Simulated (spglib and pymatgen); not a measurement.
TaP4(SCl)5 in P-1

```cif
data_Cl10P8S10Ta2
_chemical_formula_sum 'Ta2 P8 S10 Cl10'
_space_group_name_H-M_alt 'P-1'
_space_group_IT_number 2
_space_group_name_Hall '-P 1'
_cell_length_a 6.93104
_cell_length_b 10.61689
_cell_length_c 13.65953
_cell_angle_alpha 98.042
_cell_angle_beta 104.513
_cell_angle_gamma 106.944
loop_
_atom_site_label
_atom_site_type_symbol
_atom_site_symmetry_multiplicity
_atom_site_Wyckoff_symbol
_atom_site_fract_x
_atom_site_fract_y
_atom_site_fract_z
_atom_site_occupancy
Ta1 Ta 2 i 0.39350 0.26570 0.15580 1
P1 P 2 i 0.08290 0.42440 0.69020 1
P2 P 2 i 0.03520 0.12210 0.74170 1
P3 P 2 i 0.22800 0.30990 0.59390 1
P4 P 2 i 0.12180 0.80750 0.49690 1
S1 S 2 i 0.79550 0.05030 0.59440 1
S2 S 2 i 0.30700 0.18350 0.68670 1
S3 S 2 i 0.82010 0.37650 0.25300 1
S4 S 2 i 0.19060 0.63010 0.43790 1
S5 S 2 i 0.02710 0.31640 0.80420 1
Cl1 Cl 2 i 0.48230 0.24100 0.00210 1
Cl2 Cl 2 i 0.39600 0.48430 0.14790 1
Cl3 Cl 2 i 0.48030 0.07360 0.18710 1
Cl4 Cl 2 i 0.36050 0.30270 0.32540 1
Cl5 Cl 2 i 0.03700 0.16080 0.07760 1
```

### Question
How many optical modes are there at Γ, of which symmetry, and which show in IR and Raman spectra?

### Answer
Point group -1, 30 atoms in the primitive cell, 90 modes. Γ = 45Ag + 45Au. Acoustic: 3Au. IR active: 42Au. Raman active: 45Ag. Silent: none. (Labels as in phonopy's character tables, standard setting.)

Coordinates from mp-560192 of the Materials Project (computed, not measured). Analysis: spglib and pymatgen, 0.01 Å.
